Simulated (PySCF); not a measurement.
Gas-phase reaction: 2 SnH3Cl + Cl2 → 2 SnH2Cl2 + 2 H

Energies from PySCF, thermal terms from the rigid-rotor harmonic-oscillator model, ideal gas at 1 bar. † marks an energy on the PBE0/def2-TZVP geometry and frequencies. MP2 freezes the core. Open shells (unrestricted): H (multiplicity 2); the rest are closed-shell singlets. Sn: scalar-relativistic def2 core potential, no spin-orbit coupling. SnH3Cl, SnH2Cl2: computed as isolated molecules; such fragments, hydroxides, amides, oligomers or adducts are transient or little studied in the gas. MP2 isn't extrapolated to the basis-set limit; its ΔH°(298 K) is 29.2 kJ in def2-SVP and 59.6 kJ in def2-TZVPP. The harmonic model lacks anharmonicity and excited electronic states, which grow with temperature; levels with a mode under 35 cm⁻¹ are left out. Soft modes under 120 cm⁻¹ make the harmonic entropy rough for SnH2Cl2.

| level | ΔE electronic, kJ | ΔH°(298 K), kJ | ΔS°(298 K), J/K | ΔG°(1200 K), kJ |
|---|---|---|---|---|
| BLYP/def2-TZVP† | 147 | 125 | 84 | 5 |
| HF/def2-TZVP† | 7 | -15 | 84 | -134 |
| M06-2X/def2-TZVP† | 95 | 72 | 84 | -47 |
| MP2/def2-TZVPP† | 82 | 60 | 84 | -60 |
| PBE0/def2-SVP† | 95 | 72 | 84 | -47 |
| ωB97X-V/def2-TZVP† | 119 | 97 | 84 | -22 |
ΔH° is lowest at HF/def2-TZVP† and highest at BLYP/def2-TZVP†. No reference value is set beside these.
